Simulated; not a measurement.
# Transmission past a defect: armchair graphene nanoribbon (N = 4, H edges), Si in place of one edge or surface C, part 3 of 5

Wanted: the relaxed defect and the transmission past it, beside the channels of the perfect wire.

DFT PBE, plane waves, PAW; relaxation of a wire's period (the session's first sound run).

So far. Step 2 (The relaxed wire): The cell's length comes to 4.324 Å with spin left out. Step 3 (The wire at its relaxed period): At the computed energy nearest the Fermi level there are 0 channels a spin; the gap is 2.46 eV.

### 4. Relaxation of the scattering region

This step: DFT PBE, plane waves, PAW; relaxation of a junction in a wire, ends held.

System of this step: armchair graphene nanoribbon (N = 4, H edges), Si in place of one edge or surface C. The cell holds 84 atoms: 55 C, 28 H and 1 Si. Cell: a = 12.543 Å, b = 7.000 Å, c = 30.267 Å, α = 90.0°, β = 90.0°, γ = 90.0°. Regions: held atoms, 48 atoms (32 C and 16 H); free atoms, 36 atoms (23 C, 12 H and 1 Si). Vacuum lies along a and b. The structure's axis is c.

36 atoms at the defect are free to relax, while 48 stay where the perfect wire has them, so that the ends still repeat as a lead. The cutoff is set under the files' recommended one to save time.

File input.yaml:

```yaml
crystal:
  lattice:
    - [12.543, 0.0, 0.0]
    - [0.0, 7.0, 0.0]
    - [0.0, 0.0, 30.2674500853]
  atoms:
    - { symbol: C, position: [0.354757898, 0.5, 0.001179639] }
    - { symbol: C, position: [0.548978842, 0.5, 0.999903585] }
    - { symbol: C, position: [0.354757898, 0.5, 0.046439409] }
    - { symbol: C, position: [0.548978842, 0.5, 0.047715463] }
    - { symbol: H, position: [0.721727157, 0.5, 0.055671512] }
    - { symbol: H, position: [0.27823797, 0.5, 0.063376107] }
    - { symbol: C, position: [0.450986285, 0.5, 0.071332156] }
    - { symbol: C, position: [0.645207229, 0.5, 0.07260821] }
    - { symbol: C, position: [0.450986285, 0.5, 0.119144034] }
    - { symbol: C, position: [0.645207229, 0.5, 0.11786798] }
    - { symbol: H, position: [0.27823797, 0.5, 0.127100083] }
    - { symbol: H, position: [0.721727157, 0.5, 0.134804679] }
    - { symbol: C, position: [0.354757898, 0.5, 0.144036782] }
    - { symbol: C, position: [0.548978842, 0.5, 0.142760728] }
    - { symbol: C, position: [0.354757898, 0.5, 0.189296552] }
    - { symbol: C, position: [0.548978842, 0.5, 0.190572605] }
    - { symbol: H, position: [0.721727157, 0.5, 0.198528655] }
    - { symbol: H, position: [0.27823797, 0.5, 0.20623325] }
    - { symbol: C, position: [0.450986285, 0.5, 0.214189299] }
    - { symbol: C, position: [0.645207229, 0.5, 0.215465353] }
    - { symbol: C, position: [0.450986285, 0.5, 0.262001177] }
    - { symbol: C, position: [0.645207229, 0.5, 0.260725123] }
    - { symbol: H, position: [0.27823797, 0.5, 0.269957226] }
    - { symbol: H, position: [0.721727157, 0.5, 0.277661821] }
    - { symbol: C, position: [0.354757898, 0.5, 0.286893925] }
    - { symbol: C, position: [0.548978842, 0.5, 0.285617871] }
    - { symbol: C, position: [0.354757898, 0.5, 0.332153694] }
    - { symbol: C, position: [0.548978842, 0.5, 0.333429748] }
    - { symbol: H, position: [0.721727157, 0.5, 0.341385798] }
    - { symbol: H, position: [0.27823797, 0.5, 0.349090393] }
    - { symbol: C, position: [0.450986285, 0.5, 0.357046442] }
    - { symbol: C, position: [0.645207229, 0.5, 0.358322496] }
    - { symbol: C, position: [0.450986285, 0.5, 0.40485832] }
    - { symbol: C, position: [0.645207229, 0.5, 0.403582266] }
    - { symbol: H, position: [0.27823797, 0.5, 0.412814369] }
    - { symbol: H, position: [0.721727157, 0.5, 0.420518964] }
    - { symbol: Si, position: [0.354757898, 0.571428571, 0.429751067], spin: 0.3 }
    - { symbol: C, position: [0.548978842, 0.5, 0.428475014] }
    - { symbol: C, position: [0.354757898, 0.5, 0.475010837] }
    - { symbol: C, position: [0.548978842, 0.5, 0.476286891] }
    - { symbol: H, position: [0.721727157, 0.5, 0.484242941] }
    - { symbol: H, position: [0.27823797, 0.5, 0.491947536] }
    - { symbol: C, position: [0.450986285, 0.5, 0.499903585] }
    - { symbol: C, position: [0.645207229, 0.5, 0.501179639] }
    - { symbol: C, position: [0.450986285, 0.5, 0.547715463] }
    - { symbol: C, position: [0.645207229, 0.5, 0.546439409] }
    - { symbol: H, position: [0.27823797, 0.5, 0.555671512] }
    - { symbol: H, position: [0.721727157, 0.5, 0.563376107] }
    - { symbol: C, position: [0.354757898, 0.5, 0.57260821] }
    - { symbol: C, position: [0.548978842, 0.5, 0.571332156] }
    - { symbol: C, position: [0.354757898, 0.5, 0.61786798] }
    - { symbol: C, position: [0.548978842, 0.5, 0.619144034] }
    - { symbol: H, position: [0.721727157, 0.5, 0.627100083] }
    - { symbol: H, position: [0.27823797, 0.5, 0.634804679] }
    - { symbol: C, position: [0.450986285, 0.5, 0.642760728] }
    - { symbol: C, position: [0.645207229, 0.5, 0.644036782] }
    - { symbol: C, position: [0.450986285, 0.5, 0.690572605] }
    - { symbol: C, position: [0.645207229, 0.5, 0.689296552] }
    - { symbol: H, position: [0.27823797, 0.5, 0.698528655] }
    - { symbol: H, position: [0.721727157, 0.5, 0.70623325] }
    - { symbol: C, position: [0.354757898, 0.5, 0.715465353] }
    - { symbol: C, position: [0.548978842, 0.5, 0.714189299] }
    - { symbol: C, position: [0.354757898, 0.5, 0.760725123] }
    - { symbol: C, position: [0.548978842, 0.5, 0.762001177] }
    - { symbol: H, position: [0.721727157, 0.5, 0.769957226] }
    - { symbol: H, position: [0.27823797, 0.5, 0.777661821] }
    - { symbol: C, position: [0.450986285, 0.5, 0.785617871] }
    - { symbol: C, position: [0.645207229, 0.5, 0.786893925] }
    - { symbol: C, position: [0.450986285, 0.5, 0.833429748] }
    - { symbol: C, position: [0.645207229, 0.5, 0.832153694] }
    - { symbol: H, position: [0.27823797, 0.5, 0.841385798] }
    - { symbol: H, position: [0.721727157, 0.5, 0.849090393] }
    - { symbol: C, position: [0.354757898, 0.5, 0.858322496] }
    - { symbol: C, position: [0.548978842, 0.5, 0.857046442] }
    - { symbol: C, position: [0.354757898, 0.5, 0.903582266] }
    - { symbol: C, position: [0.548978842, 0.5, 0.90485832] }
    - { symbol: H, position: [0.721727157, 0.5, 0.912814369] }
    - { symbol: H, position: [0.27823797, 0.5, 0.920518964] }
    - { symbol: C, position: [0.450986285, 0.5, 0.928475014] }
    - { symbol: C, position: [0.645207229, 0.5, 0.929751067] }
    - { symbol: C, position: [0.450986285, 0.5, 0.976286891] }
    - { symbol: C, position: [0.645207229, 0.5, 0.975010837] }
    - { symbol: H, position: [0.27823797, 0.5, 0.984242941] }
    - { symbol: H, position: [0.721727157, 0.5, 0.991947536] }
magnetization:
  spin_polarized: true
kpoints:
  mp_grid: { grid: [1, 1, 1] }
scf:
  occupations: { method: fermi_dirac, width: 0.1 }
hamiltonian:
  xc: pbe
relax:
  constraints:
    - { sites: [0, 1, 2, 3, 4, 5, 6, 7, 8, 9, 10, 11, 12, 13, 14, 15, 16, 17, 18, 19, 20, 21, 22, 23, 60, 61, 62, 63, 64, 65, 66, 67, 68, 69, 70, 71, 72, 73, 74, 75, 76, 77, 78, 79, 80, 81, 82, 83] }
  f_tol: 0.07
  max_steps: 30
basis:
  ecutwfc: "340 eV"
```

Launch:

```
dft run input.yaml --threads 8 --pin off --max-ram 16384MiB --backend cpu --events-out ev --progress --plain --runs-dir out
```

Numbers of over 12 decimals in the logs are rounded to 6 here.

The program printed:

```text
[...]
Crystal: 84 atoms, lattice volume = 2657.512 Å³
Basis set: ecut = 340 eV, 37915 PW (Γ), exchange–correlation on 160×90×384 points (8 copies of the dense FFT grid, shifted against one another)
Bands: 211, of which v1, the nominal top of the filled ones, is band 126 counted from 1 (125 counted from 0)
Symmetry: 1 space group operations
[...]
k-points: 1
[...]
Starting moments: Σ|m| = 0.3 μB on 1 of 84 sites
[...]
SCF iter   1: F=—  HF=-14922.850924 eV  |F-HF|=—  |Δ(HF+E_count)|=         —  Δρ=3.46e-2 (↑3.45e-2 ↓3.46e-2)  dr2=1.39e2  dr2_m=7.76e-3  M=0.000 μB ∫|m|=0.048 μB  β_m=0.30  ethr=3.10e-3  ⟨swp⟩=8.0  Hψ=2186  notcnv=0  defer=86
[...]
spin=Collinear: Resta preconditioning applied to the charge; magnetization (m = ρ↑ − ρ↓) channel mixes plain (no charge-response kernel on spin).
SCF iter   2: F=—  HF=-14886.345072 eV  |F-HF|=—  |Δ(HF+E_count)|=    3.65e1  Δρ=2.11e-2 (↑2.10e-2 ↓2.11e-2)  dr2=4.43e1  dr2_m=3.79e-3  M=0.000 μB ∫|m|=0.051 μB  β_m=0.30  ethr=3.10e-3  ⟨swp⟩=3.0  Hψ=792  notcnv=0  defer=142
[...]
SCF iter   7: F=—  HF=-14870.151158 eV  |F-HF|=—  |Δ(HF+E_count)|=   2.36e-3  Δρ=1.74e-4 (↑1.64e-4 ↓1.74e-4)  dr2=1.27e-3  dr2_m=1.58e-4  M=0.000 μB ∫|m|=0.022 μB  β_m=0.30  ethr=4.14e-6  ⟨swp⟩=3.0  Hψ=534  notcnv=0  defer=140
[...]
spin-set hold released at iteration 7 (site moments contracting): the magnetisation degrees of freedom join the quasi-Newton model from the next iteration; the mixer history was flushed
SCF iter   8: F=—  HF=-14870.151544 eV  |F-HF|=—  |Δ(HF+E_count)|=   3.86e-4  Δρ=1.21e-4 (↑1.17e-4 ↓1.21e-4)  dr2=5.59e-4  dr2_m=8.91e-5  M=0.000 μB ∫|m|=0.019 μB  β_m=0.59  ethr=5.04e-7  ⟨swp⟩=1.0  Hψ=282  notcnv=0  defer=140
[...]
SCF iter  13: F=-14870.152156 eV  HF=-14870.152156 eV  |F-HF|=1.16e-7  |Δ(HF+E_count)|=   2.24e-6  Δρ=3.08e-6 (↑2.97e-6 ↓3.08e-6)  dr2=4.66e-7  dr2_m=1.82e-7  M=0.000 μB ∫|m|=0.003 μB  ethr=1.60e-10  ⟨swp⟩=3.0  Hψ=684  notcnv=0
WARN: the starting moments were not kept: the SCF closed with an absolute magnetisation of 2.5e-3 μB, where they sum to 0.3 μB in size (1 site). That is at most 0.1 of that sum. Measured as dr2_m measures the in/out step, that magnetisation stands 3.1e-7 eV from none, at or under the dr2_threshold of 1.0e-4 eV: it is no larger than a step whose dr2_m would equal this threshold. The system may hold no moment; this SCF [...]
SCF 1 converged in 13 iterations: F = -14870.152156 eV  dr2 = 4.66e-7
[...]
relax step   1: F+E_penalty+E_count = -14870.15215571 eV  Δ(F+E_penalty+E_count) = +0.000e0 eV  max|allowed force component| = 1.663e1 eV/Å  Δτ_max = 0.0000 Å  (13 SCF iters, dr2 threshold 1.00e-4 eV, accepted)
[...]
Starting moments: Σ|m| = 0.3 μB on 1 of 84 sites; this step starts from the density that it was given
[...]
SCF iter   6: F=-14873.847915 eV  HF=-14873.847943 eV  |F-HF|=2.80e-5  |Δ(HF+E_count)|=   3.30e-6  Δρ=2.03e-5 (↑2.01e-5 ↓2.03e-5)  dr2=5.41e-5  dr2_m=1.63e-7  M=0.000 μB ∫|m|=0.002 μB  ethr=3.97e-8  ⟨swp⟩=3.0  Hψ=1362  notcnv=0
the starting moments were not kept: the SCF closed with an absolute magnetisation of 2.1e-3 μB, where they sum to 0.3 μB in size (1 site). That is at most 0.1 of that sum. Measured as dr2_m measures the in/out step, that magnetisation stands 2.5e-7 eV from none, at or under the dr2_threshold of 1.0e-4 eV: it is no larger than a step whose dr2_m would equal this threshold.
SCF 2 converged in 6 iterations: F = -14873.847915 eV  dr2 = 5.41e-5
[...]
relax step   2: F+E_penalty+E_count = -14873.84791528 eV  Δ(F+E_penalty+E_count) = -3.696e0 eV  max|allowed force component| = 7.043e0 eV/Å  Δτ_max = 0.1943 Å  (6 SCF iters, dr2 threshold 1.00e-4 eV, accepted)
[...]
SCF iter   6: F=-14875.251566 eV  HF=-14875.251598 eV  |F-HF|=3.27e-5  |Δ(HF+E_count)|=   2.26e-5  Δρ=2.23e-5 (↑2.11e-5 ↓2.23e-5)  dr2=6.38e-5  dr2_m=1.78e-7  M=0.000 μB ∫|m|=0.001 μB  ethr=3.97e-8  ⟨swp⟩=2.0  Hψ=1162  notcnv=0
[...]
SCF 3 converged in 6 iterations: F = -14875.251566 eV  dr2 = 6.38e-5
[...]
relax step   3: F+E_penalty+E_count = -14875.25156570 eV  Δ(F+E_penalty+E_count) = -1.404e0 eV  max|allowed force component| = 1.794e0 eV/Å  Δτ_max = 0.1947 Å  (6 SCF iters, dr2 threshold 1.00e-4 eV, accepted)
[... from here on, the SCF cycles and remarks between the steps are left out ...]
relax step   4: F+E_penalty+E_count = -14875.70362146 eV  Δ(F+E_penalty+E_count) = -4.521e-1 eV  max|allowed force component| = 6.438e-1 eV/Å  Δτ_max = 0.1949 Å  (7 SCF iters, dr2 threshold 1.00e-4 eV, accepted)
relax step   5: F+E_penalty+E_count = -14875.91638200 eV  Δ(F+E_penalty+E_count) = -2.128e-1 eV  max|allowed force component| = 4.581e-1 eV/Å  Δτ_max = 0.1947 Å  (9 SCF iters, dr2 threshold 2.69e-5 eV, accepted)
relax step   6: F+E_penalty+E_count = -14876.04562773 eV  Δ(F+E_penalty+E_count) = -1.292e-1 eV  max|allowed force component| = 1.763e-1 eV/Å  Δτ_max = 0.2000 Å  (8 SCF iters, dr2 threshold 2.70e-5 eV, accepted)
relax step   7: F+E_penalty+E_count = -14876.04512417 eV  Δ(F+E_penalty+E_count) = +5.036e-4 eV  max|allowed force component| = 4.794e-1 eV/Å  Δτ_max = 0.1397 Å  (12 SCF iters, rejected (line search))
relax step   8: F+E_penalty+E_count = -14876.06489977 eV  Δ(F+E_penalty+E_count) = -1.927e-2 eV  max|allowed force component| = 8.053e-2 eV/Å  Δτ_max = 0.0693 Å  (10 SCF iters, accepted)
relax step   9: F+E_penalty+E_count = -14876.07704124 eV  Δ(F+E_penalty+E_count) = -1.214e-2 eV  max|allowed force component| = 7.640e-2 eV/Å  Δτ_max = 0.1000 Å  (10 SCF iters, accepted)
relax step  10: F+E_penalty+E_count = -14876.08952985 eV  Δ(F+E_penalty+E_count) = -1.249e-2 eV  max|allowed force component| = 1.451e-1 eV/Å  Δτ_max = 0.1456 Å  (10 SCF iters, accepted)
relax step  11: F+E_penalty+E_count = -14876.10556774 eV  Δ(F+E_penalty+E_count) = -1.604e-2 eV  max|allowed force component| = 1.624e-1 eV/Å  Δτ_max = 0.1951 Å  (8 SCF iters, dr2 threshold 1.89e-5 eV, accepted)
relax step  12: F+E_penalty+E_count = -14876.12058101 eV  Δ(F+E_penalty+E_count) = -1.501e-2 eV  max|allowed force component| = 1.501e-1 eV/Å  Δτ_max = 0.1951 Å  (8 SCF iters, dr2 threshold 2.64e-5 eV, accepted)
[...]
atom  11  H     -0.04070783    -0.00045352    -0.02431887
  atom  12  H      0.04259974    -0.00003901     0.02290639
  atom  13  C      0.02845145     0.00301210    -0.00410212
  atom  14  C     -0.00351933     0.01581961    -0.00556333
  atom  15  C      0.01757171    -0.00524769     0.00333928
  atom  16  C      0.00093974    -0.00421710    -0.00684693
  atom  17  H      0.04049481    -0.00368633    -0.02456373
  atom  18  H     -0.04077657     0.00168280     0.01886339
  atom  19  C      0.02693419    -0.16834600    -0.00171364
  atom  20  C     -0.02827368    -0.06262370    -0.02616832
  atom  21  C      0.08746590     0.27080984    -0.23561734
  atom  22  C      0.01625310    -0.03027025     0.02944996
  atom  23  H     -0.23324540    -0.03670927    -0.23842320
  atom  24  H      0.05418250     0.03135266     0.07402661
  atom  25  C     -0.00396164    -0.00108862     0.00479123
  atom  26  C     -0.00097118    -0.00013627     0.00053784
  atom  27  C      0.00076143    -0.00667251    -0.00176153
  atom  28  C     -0.00007781     0.00559889     0.00183150
  atom  29  H      0.00016932     0.00409347     0.00103422
  atom  30  H      0.00100130     0.00262900    -0.00081183
  atom  31  C      0.00420804     0.00175475     0.00466436
  atom  32  C     -0.00182463    -0.00784352    -0.00113693
  atom  33  C     -0.00905765     0.00205423    -0.00100610
  atom  34  C     -0.00800106     0.00212707     0.00024945
  atom  35  H      0.00530574    -0.00272418     0.00467162
  atom  36  H      0.00223873     0.00378260    -0.00031170
  atom  37  Si     0.00475216     0.00099203     0.00548175
  atom  38  C      0.00319011    -0.00291216    -0.00392154
  atom  39  C      0.00535450     0.00607486     0.00145159
  atom  40  C     -0.00516713     0.00790552     0.01318898
[...]
atom  73  C      0.02711951     0.00048981    -0.00867128
  atom  74  C     -0.00265572    -0.00184336    -0.00409954
  atom  75  C      0.02204881    -0.00003731     0.01513709
  atom  76  C     -0.01015852    -0.00059134    -0.00043155
  atom  77  H      0.04049534     0.00012538    -0.02438684
  atom  78  H     -0.04245763    -0.00014688     0.02300037
  atom  79  C      0.00497766     0.00046317    -0.00338538
  atom  80  C     -0.02801605    -0.00001701    -0.00959227
  atom  81  C      0.01046263    -0.00016522    -0.00145778
  atom  82  C     -0.02223424    -0.00012716     0.01577391
  atom  83  H     -0.04052669    -0.00001187    -0.02439091
  atom  84  H      0.04244872    -0.00002054     0.02297562
  max |Σ_I F_I| component: 1.27e-4 eV/Å
--- Relaxed structure (20 steps of the walk, 19 accepted, 0 SCFs on fresh bases) ---
  F+E_penalty+E_count = -14876.16233899 eV   max|allowed force component| = 3.371e-2 eV/Å
  atoms:
    - { symbol: C, position: [0.354757898, 0.500000, 0.001179639] }
    - { symbol: C, position: [0.548978842, 0.500000, 0.999903585] }
    - { symbol: C, position: [0.354757898, 0.500000, 0.046439409] }
    - { symbol: C, position: [0.548978842, 0.500000, 0.047715463] }
    - { symbol: H, position: [0.721727157, 0.500000, 0.055672] }
    - { symbol: H, position: [0.27823797, 0.500000, 0.063376107] }
    - { symbol: C, position: [0.450986, 0.500000, 0.071332156] }
    - { symbol: C, position: [0.645207229, 0.500000, 0.072608] }
    - { symbol: C, position: [0.450986, 0.500000, 0.119144034] }
    - { symbol: C, position: [0.645207229, 0.500000, 0.11786798] }
    - { symbol: H, position: [0.27823797, 0.500000, 0.127100083] }
    - { symbol: H, position: [0.721727157, 0.500000, 0.134804679] }
    - { symbol: C, position: [0.354757898, 0.500000, 0.144037] }
    - { symbol: C, position: [0.548978842, 0.500000, 0.142760728] }
    - { symbol: C, position: [0.354757898, 0.500000, 0.189296552] }
    - { symbol: C, position: [0.548978842, 0.500000, 0.190573] }
    - { symbol: H, position: [0.721727157, 0.500000, 0.198529] }
    - { symbol: H, position: [0.27823797, 0.500000, 0.206233] }
    - { symbol: C, position: [0.450986, 0.500000, 0.214189299] }
    - { symbol: C, position: [0.645207229, 0.500000, 0.215465353] }
    - { symbol: C, position: [0.450986, 0.500000, 0.262001177] }
    - { symbol: C, position: [0.645207229, 0.500000, 0.260725123] }
    - { symbol: H, position: [0.27823797, 0.500000, 0.269957226] }
    - { symbol: H, position: [0.721727157, 0.500000, 0.277661821] }
    - { symbol: C, position: [0.354489, 0.509232, 0.286421] }
    - { symbol: C, position: [0.549039, 0.503677, 0.285554] }
    - { symbol: C, position: [0.353993, 0.534044, 0.331087] }
    - { symbol: C, position: [0.548299, 0.519612, 0.333126] }
    - { symbol: H, position: [0.719063, 0.489107, 0.344626] }
    - { symbol: H, position: [0.277707, 0.541269, 0.348401] }
    - { symbol: C, position: [0.450234, 0.546046, 0.355524] }
    - { symbol: C, position: [0.641373, 0.512763, 0.359869] }
    - { symbol: C, position: [0.446753, 0.581073, 0.402041] }
    - { symbol: C, position: [0.636783, 0.528604, 0.405081] }
    - { symbol: H, position: [0.231049, 0.739402, 0.405313] }
    - { symbol: H, position: [0.711459, 0.513832, 0.423057] }
    - { symbol: Si, position: [0.327186, 0.666496, 0.428430] }
    - { symbol: C, position: [0.539741, 0.563663, 0.428699] }
    - { symbol: C, position: [0.345854, 0.671764, 0.485023] }
    - { symbol: C, position: [0.538465, 0.572040, 0.476965] }
    - { symbol: H, position: [0.709872, 0.528648, 0.482841] }
    - { symbol: H, position: [0.284953, 0.722185, 0.507857] }
    - { symbol: C, position: [0.444122, 0.604174, 0.502834] }
    - { symbol: C, position: [0.635210, 0.544092, 0.500815] }
    - { symbol: C, position: [0.448355, 0.570457, 0.550026] }
    - { symbol: C, position: [0.640522, 0.536474, 0.546053] }
    - { symbol: H, position: [0.275826, 0.557928, 0.557728] }
    - { symbol: H, position: [0.718344, 0.518224, 0.561500] }
    - { symbol: C, position: [0.352392, 0.554736, 0.574753] }
    - { symbol: C, position: [0.546724, 0.543738, 0.572234] }
    - { symbol: C, position: [0.353201, 0.526643, 0.619422] }
    - { symbol: C, position: [0.547992, 0.523002, 0.619671] }
    - { symbol: H, position: [0.720888, 0.513008, 0.626722] }
    - { symbol: H, position: [0.277068, 0.511760, 0.636405] }
    - { symbol: C, position: [0.450416, 0.516815, 0.643416] }
    - { symbol: C, position: [0.644716, 0.510935, 0.644045] }
    - { symbol: C, position: [0.451028, 0.503561, 0.690860] }
    - { symbol: C, position: [0.645226, 0.500902, 0.689270] }
    - { symbol: H, position: [0.278170, 0.500883, 0.698542] }
    - { symbol: H, position: [0.721898, 0.494994, 0.706140] }
    - { symbol: C, position: [0.354757898, 0.500000, 0.715465] }
[...]
- { symbol: H, position: [0.721727157, 0.500000, 0.769957226] }
    - { symbol: H, position: [0.27823797, 0.500000, 0.777662] }
    - { symbol: C, position: [0.450986, 0.500000, 0.785618] }
    - { symbol: C, position: [0.645207229, 0.500000, 0.786894] }
    - { symbol: C, position: [0.450986, 0.500000, 0.833429748] }
    - { symbol: C, position: [0.645207229, 0.500000, 0.832153694] }
    - { symbol: H, position: [0.27823797, 0.500000, 0.841385798] }
    - { symbol: H, position: [0.721727157, 0.500000, 0.849090] }
    - { symbol: C, position: [0.354757898, 0.500000, 0.858322496] }
    - { symbol: C, position: [0.548978842, 0.500000, 0.857046442] }
    - { symbol: C, position: [0.354757898, 0.500000, 0.903582266] }
    - { symbol: C, position: [0.548978842, 0.500000, 0.904858] }
    - { symbol: H, position: [0.721727157, 0.500000, 0.912814369] }
    - { symbol: H, position: [0.27823797, 0.500000, 0.920518964] }
    - { symbol: C, position: [0.450986, 0.500000, 0.928475014] }
    - { symbol: C, position: [0.645207229, 0.500000, 0.929751067] }
    - { symbol: C, position: [0.450986, 0.500000, 0.976286891] }
    - { symbol: C, position: [0.645207229, 0.500000, 0.975010837] }
    - { symbol: H, position: [0.27823797, 0.500000, 0.984242941] }
    - { symbol: H, position: [0.721727157, 0.500000, 0.991947536] }
[key lines of the parts left out:]
SCF converged after 7 iterations
Magnetization: 0.0000 μB (126.0000 up, 126.0000 down)
Free energy (F): -14876.162339 eV
Fermi energy:    -1.510305 eV
```

The job ended after 3.6 min (8 threads of Arm Neoverse V1, shared host; peak memory 2.7 GiB).

(Part 3 of 5 ends here.)

[Logs are printed without paths, hosts, clocks, repeated set-up lines and the standing remarks that a program may print on its own settings, such as how far it seeks lower states.]

[Hosts, paths, dates, database ids (printed as entryN), source tags and the programs' standing remarks are cut or masked in the printed files.]
